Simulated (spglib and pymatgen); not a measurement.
```cif
data_P4Pr2Ru4
_chemical_formula_sum 'Pr2 P4 Ru4'
_space_group_name_H-M_alt 'I4/mmm'
_space_group_IT_number 139
_space_group_name_Hall '-I 4 2'
_cell_length_a 4.02065
_cell_length_b 4.02065
_cell_length_c 10.71476
_cell_angle_alpha 90.000
_cell_angle_beta 90.000
_cell_angle_gamma 90.000
loop_
_atom_site_label
_atom_site_type_symbol
_atom_site_symmetry_multiplicity
_atom_site_Wyckoff_symbol
_atom_site_fract_x
_atom_site_fract_y
_atom_site_fract_z
_atom_site_occupancy
Pr1 Pr 2 a 0.00000 0.00000 0.00000 1
P1 P 4 e 0.00000 0.00000 0.35759 1
Ru1 Ru 4 d 0.00000 0.50000 0.25000 1
```

### Question
Which lines does a powder of this crystal give with Fe Kα radiation (λ = 1.93735 Å)?

### Answer
Simulated powder pattern, Fe Kα, λ = 1.93735 Å (kinematic, ideal powder, no thermal factors, no anomalous dispersion; the 30 strongest lines at most, above 1 %, up to 2θ = 90°):

| 2θ (°) | I/Imax (%) | hkl |
|---|---|---|
| 20.83 | 12 | (002) |
| 29.82 | 27 | (101) |
| 42.40 | 23 | (004) |
| 42.54 | 41 | (103) |
| 45.38 | 100 | (112) |
| 57.61 | 37 | (200) |
| 59.58 | 5.7 | (114) |
| 61.62 | 8.8 | (105) |
| 61.95 | 2.2 | (202) |
| 66.22 | 6.5 | (211) |
| 74.09 | 19 | (204) |
| 74.19 | 16 | (213) |
| 79.67 | 27 | (116) |
| 85.24 | 1.1 | (107) |
| 85.91 | 13 | (220) |
| 89.38 | 7.0 | (215) |

Structure: Materials Project mp-570236, relaxed with DFT. (spglib and pymatgen; tolerance 0.01 Å.)
